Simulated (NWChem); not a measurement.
# CClF₂NOSi; SMILES O=C=N[Si](F)(F)Cl

```xyz
7

O      0.3426    -3.4595     0.0000
C      0.1104    -2.3113     0.0000
N     -0.1358    -1.1333     0.0000
Si    -0.3714     0.5275     0.0000
F     -1.2062     0.9491     1.2845
F     -1.2062     0.9491    -1.2845
Cl     1.4036     1.5170     0.0000
```
Atoms are numbered in this order, from 1.

Computed with NWChem. Pople sets run with spherical d functions. STO-3G and 3-21G are far too small for this property and stand as cheap habits. Coordinates come from a B3LYP/6-31G* (spherical d) optimisation. Field at 589 nm.

| level | isotropic polarisability (bohr³) | anisotropy (bohr³) | relative time |
|---|---|---|---|
| B3LYP/STO-3G | 25.4 | 28.5 | 1 |
| B3LYP/6-31G* | 44.1 | 33.4 | 10 |
| B3LYP/def2-SVP | 42.4 | 32.6 | 5 |

Times are rough ratios from one shared machine.
